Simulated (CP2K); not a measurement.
Two runs for the C K edge of 5-mercaptopyrimidine. Run A: CP2K XAS_TDP, all-electron GAPW, PBEh(45%), aug-cc-pVDZ, TDA, no relativity. Run B differs in one setting.

First lines with a strength over 0.0015. A:

```
                     atom  energy (eV)  states  strength, one atom
 C2 (bonded to 2 C and S)       282.34       1              0.0539
                                284.44       1              0.0340
                                285.78       1              0.0041
                                287.31       1              0.0019
                                288.06       1              0.0039
C3 (bonded to C, N and H)       281.58       1              0.0564
                                285.56       1              0.0114
                                286.51       1              0.0052
                                286.95       1              0.0019
                                287.65       1              0.0020
 C5 (bonded to 2 N and H)       282.05       1              0.0602
                                286.24       1              0.0105
                                286.79       1              0.0042
                                288.23       1              0.0016
                                288.40       1              0.0100
```

B:

```
                     atom  energy (eV)  states  strength, one atom
 C2 (bonded to 2 C and S)       287.38       1              0.0529
                                289.49       1              0.0334
                                290.83       1              0.0040
                                292.36       1              0.0018
                                293.11       1              0.0039
C3 (bonded to C, N and H)       287.24       1              0.0553
                                291.22       1              0.0112
                                292.17       1              0.0051
                                292.62       1              0.0018
                                293.31       1              0.0020
 C5 (bonded to 2 N and H)       287.63       1              0.0590
                                291.83       1              0.0103
                                292.37       1              0.0042
                                293.81       1              0.0016
                                293.98       1              0.0098
```

Which was it: the functional, scalar relativity switched on, GW2X switched on, the basis?

GW2X switched on. GW2X shifts an atom's lines together and keeps their spacings. Against PBEh(45%) in aug-cc-pVDZ, the leading lines move by +5.04 eV (C2, to 287.38), +5.66 eV (C3, to 287.24) and +5.58 eV (C5, to 287.63).

Wall times in the study that this comes from, which may hold more runs than are used here (CP2K, core-level spectrum, PBEh(45%), all-electron, C4H4N2S, 11 atoms, basis aug-cc-pVDZ): 2 runs, 85 s to 3.2 min each, on 2 threads of Arm Neoverse N1, shared host.

[Banner, clock and machine lines of the logs are left out without a mark of their own.]

[Logs are printed without paths, hosts, clocks, repeated set-up lines and the standing remarks that a program may print on its own settings, such as how far it seeks lower states.]

[Hosts, paths, dates, database ids (printed as entryN), source tags and the programs' standing remarks are cut or masked in the printed files.]
